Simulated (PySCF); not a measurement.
Gas-phase reaction: 2 BF2 + H2 + 2 BH3 = 4 BH2F

Method: PySCF energies plus ideal-gas RRHO corrections (1 bar). † marks an energy on the PBE0/def2-TZVP geometry and frequencies; other levels use their own. CCSD(T) freezes the core. Open shells (unrestricted): BF2 (multiplicity 2); the rest are closed-shell singlets. B3LYP is the form with VWN-RPA correlation. BH2F: computed as isolated molecules; such fragments, hydroxides, amides, oligomers or adducts are transient or little studied in the gas. CCSD(T) isn't extrapolated to the basis-set limit.

B3LYP/def2-TZVP† gives ΔH°(298 K) = -430 kJ.

Task: What do LDA/def2-TZVP†, PBE/def2-SVP, CCSD(T)/def2-SVP† give?

Result: LDA/def2-TZVP†: -465 kJ; PBE/def2-SVP: -442 kJ; CCSD(T)/def2-SVP†: -453 kJ. For scale, ΔH°(298 K) is -430 kJ at this level, -453 kJ at ωB97M-V/def2-TZVP†, and runs from -623 to -354 kJ over the 20 levels computed.
